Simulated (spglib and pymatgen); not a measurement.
This cell was written in a non-standard basis with a shifted origin.

```xyz
18
Lattice="5.5319 -0.3442 9.6363 2.8742 -5.3574 2.8192 -1.2393 -1.6523 -9.8416" Properties=species:S:1:pos:R:3 pbc="T T T"
Ag     0.1869    -3.3993    -7.0070
Ag     2.9529    -3.5714    -2.1889
F      4.7340    -3.5459     0.9714
F      0.1860    -0.4909    -1.4791
F      5.8301    -5.5890     2.0465
F      2.0623    -1.9114    -3.0625
F      3.9492    -4.1663     3.6301
F      1.1718    -3.5970    -5.3491
F      3.8435    -5.2315    -1.3153
F      2.3007    -3.0077    -0.4527
F      0.0757    -1.5539    -6.4243
F      3.1959    -1.3243     1.8337
F      4.8444    -2.4828     5.9165
F      6.9590    -4.9997     6.9429
Li     3.8608    -1.8589     0.1399
Li     4.8109    -5.4561     0.3005
Li     2.0450    -5.2840    -4.5177
Li     1.0949    -1.6868    -4.6782
```

Q: What is the symmetry of this crystal? Give space group, standard cell and sites.

A: Tetragonal, point group 4/mmm, Pearson symbol tP18; the primitive cell holds 18 atoms. Sites, in one of the equivalent choices of origin:

Space group P4₂/mnm (No. 136); a = 4.739 Å, b = 4.739 Å, c = 8.870 Å, α = 90.00°, β = 90.00°, γ = 90.00°

| atom | site | symmetry | x | y | z |
|---|---|---|---|---|---|
| Li | 4e | 2.mm | 0.0000 | 0.0000 | 0.1584 |
| Ag | 2b | m.mm | 0.0000 | 0.0000 | 0.5000 |
| F | 8j | ..m | 0.1907 | 0.1907 | 0.3357 |
| F | 4f | m.2m | 0.1901 | 0.1901 | 0.0000 |

The structure is the DFT-relaxed one (GGA, GGA+U or r2SCAN) of Materials Project entry mp-765413. Worked out with spglib and pymatgen to 0.01 Å.
